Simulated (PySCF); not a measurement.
Gas-phase reaction: GeH₂F₂ + 2 HF → GeF₄ + 4 H

Energies from PySCF (xtb for GFN2), thermal terms from the rigid-rotor harmonic-oscillator model, ideal gas at 1 bar. † marks an energy on the PBE0/def2-TZVP geometry and frequencies; other levels use their own. MP2 and CCSD(T) freeze the core. 6-31G* has spherical d functions here. Open shells (unrestricted): H (multiplicity 2); the rest are closed-shell singlets. GFN2 has no spin-polarisation term. Ge: all electrons, no relativistic terms. GeH₂F₂: computed as isolated molecules; such fragments, hydroxides, amides, oligomers or adducts are transient or little studied in the gas. MP2 isn't extrapolated to the basis-set limit. CCSD(T) isn't extrapolated to the basis-set limit.

```
level              ΔH°(298 K), kJ
-----------------  --------------
CCSD(T)/def2-SVP†             [?]
GFN2-xTB                      916
HF/6-31G*                     500
MP2/def2-SVP†                 [?]
PBE/def2-SVP                  [?]
PBE/def2-TZVP†                732
PBE0/def2-TZVP                [?]
r2SCAN/def2-TZVP†             730
```

Some entries are withheld; supply them.


- CCSD(T)/def2-SVP†, ΔH°(298 K), kJ: 715
- MP2/def2-SVP†, ΔH°(298 K), kJ: 660
- PBE/def2-SVP, ΔH°(298 K), kJ: 692
- PBE0/def2-TZVP, ΔH°(298 K), kJ: 735
